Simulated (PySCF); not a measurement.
Gas-phase reaction: SiHCl + 4 Cl ⇌ SiCl4 + HCl

Method: PySCF energies plus ideal-gas RRHO corrections (1 bar). † marks an energy on the PBE0/def2-TZVP geometry and frequencies; other levels use their own. 6-31G* has spherical d functions here. Open shells (unrestricted): Cl (multiplicity 2, electronic degeneracy 6); the rest are closed-shell singlets. Spin-orbit splitting is ignored; it lowers the true energy and changes the entropy of Cl. B3LYP is the form with VWN-RPA correlation. SiHCl: computed as isolated molecules; such fragments, hydroxides, amides, oligomers or adducts are transient or little studied in the gas. The harmonic model lacks anharmonicity and excited electronic states, which grow with temperature; levels with a mode under 35 cm⁻¹ are left out.

| level | ΔE electronic, kJ | ΔH°(298 K), kJ | ΔS°(298 K), J/K | ΔG°(600 K), kJ |
|---|---|---|---|---|
| B3LYP/6-31G* | -1168 | -1159 | -405 | -916 |
| BLYP/def2-TZVP† | -1205 | -1195 | -406 | -951 |
| HF/6-31G* | -901 | -891 | -410 | -645 |
| M06-2X/def2-TZVP† | -1308 | -1298 | -406 | -1054 |
| PBE/def2-SVP | -1299 | -1290 | -403 | -1047 |
| PBE/def2-TZVP† | -1316 | -1306 | -406 | -1062 |
| PBE0/def2-QZVP† | -1308 | -1298 | -406 | -1055 |
| PBE0/def2-SVP† | -1281 | -1271 | -406 | -1027 |
| PBE0/def2-TZVP | -1306 | -1297 | -406 | -1053 |
| r2SCAN/def2-TZVP† | -1336 | -1326 | -406 | -1083 |
| ωB97X-V/def2-TZVP† | -1317 | -1307 | -406 | -1063 |
ΔH° is lowest at r2SCAN/def2-TZVP† and highest at HF/6-31G*. No reference value is set beside these.
